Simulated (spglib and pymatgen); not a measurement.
MnNbH8(OF)5: a form to analyse

Space group P2₁ (No. 4); a = 5.728 Å, b = 10.689 Å, c = 7.705 Å, α = 90.00°, β = 108.01°, γ = 90.00°

```csv
atom,site,symmetry,x,y,z
Mn,2a,1,0.5008,0.0004,0.2516
Nb,2a,1,0.0199,0.0029,0.7708
H,2a,1,0.7463,0.1366,0.0488
H,2a,1,0.2526,0.8636,0.4512
H,2a,1,0.7078,0.8503,0.0318
H,2a,1,0.2922,0.1494,0.4684
H,2a,1,0.7426,0.2211,0.2150
H,2a,1,0.2582,0.7787,0.2859
H,2a,1,0.2819,0.2725,0.7932
H,2a,1,0.2824,0.2278,0.2942
O,2a,1,0.7493,0.1337,0.1770
O,2a,1,0.2521,0.8663,0.3236
O,2a,1,0.6248,0.8381,0.1248
O,2a,1,0.3757,0.1620,0.3759
O,2a,1,0.2344,0.0334,0.9890
F,2a,1,0.1401,0.3583,0.1464
F,2a,1,0.1367,0.1413,0.6446
F,2a,1,0.2349,0.6182,0.1927
F,2a,1,0.7699,0.3817,0.3096
F,2a,1,0.2339,0.4658,0.4881
```

Primitive lattice vectors (Å):
```
 5.7279   0.0000   0.0000
 0.0000  10.6891   0.0000
-2.3821   0.0000   7.3273
```

Task: Compute the reciprocal basis b1, b2, b3 (a_i·b_j = 2π δ_ij).

Result: rows in 1/Å:
```
1.0969  0.0000  0.3566
0.0000  0.5878  0.0000
0.0000  0.0000  0.8575
```

Zone volume 0.5529 Å⁻³.

Task: Reduce the Γ-centred 6×3×5 Monkhorst–Pack mesh by symmetry and time reversal: how many points are left?

Result: 32 of 90.

Structure: Materials Project mp-1221895, relaxed with DFT. Worked out with spglib and pymatgen to 0.01 Å.
